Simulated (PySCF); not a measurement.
C$_{4}$H$_{5}$O$_{2}$, doublet, geometry from GFN2-xTB.

Input for PySCF:
```python
from pyscf import gto, scf, dft, solvent

mol = gto.Mole()
mol.atom = '''
    C    -2.278895   -0.221329    0.064970
    C    -0.796042   -0.325215    0.007878
    O    -0.324737   -1.514907   -0.490961
    C     0.049513    0.754567    0.295968
    C     1.365908    0.804828    0.142400
    O     2.538306    0.816237    0.053452
    H    -2.697309   -1.216300    0.195955
    H    -2.590803    0.416491    0.888996
    H    -2.688139    0.192877   -0.860812
    H     0.637096   -1.540257   -0.453509
    H    -0.412302    1.659450    0.662146
'''
mol.basis = '6-31g'
mol.charge = 0
mol.spin = 1
mol.verbose = 3
mol.build()

mf = dft.UKS(mol)
mf.xc = 'b3lyp'
mf = mf.PCM()
mf.with_solvent.method = 'IEF-PCM'
mf.with_solvent.eps = 2.3741
mf.with_solvent.lebedev_order = 41
mf.kernel()
```

Q: What does this run give for the HOMO energy, Mulliken (on the basis functions themselves) charges in atom order, number of basis functions, total energy, dipole moment, <S^2>?

A: 
| Item | Result |
|---|---|
| HOMO energy | -3.58 eV |
| Mulliken (on the basis functions themselves) charges in atom order | C1 -0.46, C2 0.27, O3 -0.60, C4 -0.14, C5 0.17, O6 -0.31, H7 0.17, H8 0.15, H9 0.16, H10 0.39, H11 0.21 |
| number of basis functions | 64 |
| total energy | -305.700347 Ha |
| dipole moment | 1.70 D |
| <S^2> | 0.767 |

These values belong to the state on which the SCF converged, which isn't shown to be the lowest.

Q: Roughly what does it cost on one core?

A: around 90 core-seconds (rough).
